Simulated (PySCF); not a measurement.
Gas-phase reaction: Sn2O2 + 2 H2O = 2 Sn(OH)2

Method: PySCF energies plus ideal-gas RRHO corrections (1 bar). † marks an energy on the PBE0/def2-TZVP geometry and frequencies; other levels use their own. MP2 and CCSD(T) freeze the core. All species are closed-shell singlets. Sn: scalar-relativistic def2 core potential, no spin-orbit coupling. Sn2O2, Sn(OH)2: computed as isolated molecules; such fragments, hydroxides, amides, oligomers or adducts are transient or little studied in the gas. MP2 isn't extrapolated to the basis-set limit; its ΔH°(298 K) is -20.9 kJ in def2-SVP and -22.2 kJ in def2-TZVPP. CCSD(T) isn't extrapolated to the basis-set limit; its ΔH°(298 K) is -27.0 kJ in def2-SVP and -33.9 kJ in def2-TZVPP. The harmonic model lacks anharmonicity and excited electronic states, which grow with temperature; levels with a mode under 35 cm⁻¹ are left out. Internal rotation in Sn(OH)2 is treated as a harmonic vibration of one conformer, which makes the entropy rough.

| level | ΔE electronic, kJ | ΔH°(298 K), kJ | ΔS°(298 K), J/K | ΔG°(600 K), kJ |
|---|---|---|---|---|
| BLYP/def2-TZVP† | -62 | -61 | -101 | -2 |
| CCSD(T)/def2-SVP† | -27 | -27 | -101 | 32 |
| MP2/def2-TZVPP† | -22 | -22 | -101 | 37 |
| PBE0/def2-QZVP† | -51 | -50 | -101 | 9 |
| PBE0/def2-TZVP | -55 | -54 | -101 | 5 |
| LDA/def2-TZVP† | -67 | -67 | -101 | -7 |
| ωB97X-V/def2-TZVP† | -59 | -59 | -101 | 1 |
ΔH° is lowest at LDA/def2-TZVP† and highest at MP2/def2-TZVPP†. No reference value is set beside these.
